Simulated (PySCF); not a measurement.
Gas-phase reaction: 2 HfCl2(OH)2 + 4 ClO = 2 HfCl4.H2O + 3 O2

Energies from PySCF, thermal terms from the rigid-rotor harmonic-oscillator model, ideal gas at 1 bar. † marks an energy on the PBE0/def2-TZVP geometry and frequencies; other levels use their own. Open shells (unrestricted): ClO (multiplicity 2, electronic degeneracy 4), O2 (multiplicity 3); the rest are closed-shell singlets. Spin-orbit splitting is ignored; it lowers the true energy and changes the entropy of ClO. B3LYP is the form with VWN-RPA correlation. Hf: scalar-relativistic def2 core potential, no spin-orbit coupling. Adducts (HfCl4.H2O) have no counterpoise correction, and HF, PBE, BLYP, B3LYP and PBE0 lack dispersion. HfCl2(OH)2, HfCl4.H2O: computed as isolated molecules; such fragments, hydroxides, amides, oligomers or adducts are transient or little studied in the gas. The harmonic model lacks anharmonicity and excited electronic states, which grow with temperature; levels with a mode under 35 cm⁻¹ are left out. Soft modes under 120 cm⁻¹ make the harmonic entropy rough for HfCl2(OH)2, HfCl4.H2O.

ΔH° and ΔS° at 298 K: B3LYP/def2-TZVP† -453 kJ, -194 J/K; BLYP/def2-TZVP† -409 kJ, -194 J/K; M06-2X/def2-TZVP† -544 kJ, -194 J/K; PBE/def2-SVP -655 kJ, -187 J/K; PBE0/def2-QZVP† -494 kJ, -194 J/K.

Question: With the heat capacities included, give log10 K (1 bar) at 600, 1200, 1400, 1600, 2500 K from B3LYP/def2-TZVP†, BLYP/def2-TZVP†, M06-2X/def2-TZVP†, PBE/def2-SVP, PBE0/def2-QZVP†.

Answer: 
```csv
T (K),B3LYP/def2-TZVP†,BLYP/def2-TZVP†,M06-2X/def2-TZVP†,PBE/def2-SVP,PBE0/def2-QZVP†
600,29.2,25.4,37.2,47.3,32.8
1200,9.5,7.6,13.4,18.7,11.3
1400,6.7,5.1,10.1,14.6,8.2
1600,4.6,3.2,7.5,11.6,5.9
2500,-0.7,-1.6,1.2,4.0,0.2
```
